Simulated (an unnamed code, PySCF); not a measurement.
Reaction (SMILES): NC1CCCCC1 -> N[C]1CCCCC1 + H atom (the C-H bond at the site shown breaks; other sites are not compared here)
Geometries: B3LYP-D3(BJ)/def2-TZVP minima from the unnamed code, one conformer each, not searched for the lowest. Frequencies are from the unnamed code or PySCF.
Geometry of the first species:
```xyz
20

C     -1.8937     0.1557     0.0009
C     -1.2277    -1.2159     0.1234
C      0.1906    -1.0968     0.6822
C      1.0496    -0.1478    -0.1516
C      0.3808     1.2213    -0.2608
C     -1.0364     1.1162    -0.8253
N      2.3675    -0.0029     0.4704
H     -2.0382     0.5751     1.0027
H     -2.8870     0.0563    -0.4439
H     -1.8258    -1.8732     0.7590
H     -1.1913    -1.6875    -0.8651
H      0.6653    -2.0821     0.7260
H      0.1600    -0.7146     1.7075
H      1.1142    -0.5674    -1.1701
H      0.3554     1.6673     0.7386
H      0.9905     1.8811    -0.8861
H     -0.9907     0.7581    -1.8598
H     -1.4994     2.1052    -0.8593
H      2.9592     0.6063    -0.0837
H      2.8356    -0.9005     0.5292
```
Charge 0, spin multiplicity 1.

Wanted: bond dissociation energy (0 K, with B3LYP-D3(BJ) harmonic zero-point energies), in kcal/mol. Correlated levels leave the core frozen unless marked. UHF or UKS for open shells. No spin-orbit coupling. Non-relativistic. CBS marks a two-point X^-3 extrapolation of the correlation energy; Hartree-Fock from the larger set. The bracket is a focal-point correction in the basis named.

RI-MP2/CBS(cc-pVTZ,cc-pVQZ)+[CCSD(T)-MP2]/cc-pVTZ (unnamed code) gives 90.7 kcal/mol.

Task: Another calculation gave 83.1 kcal/mol. Which level was it?
A. revPBE/def2-TZVPD (unnamed code)
B. B2GP-PLYP/def2-TZVPD (unnamed code)
C. HSE06/def2-TZVPD (unnamed code)
D. SVWN5/def2-TZVPD (unnamed code)

Result: C, HSE06/def2-TZVPD (unnamed code). The others give 86.2 (B2GP-PLYP), 91.7 (SVWN5), 79.8 (revPBE) kcal/mol.
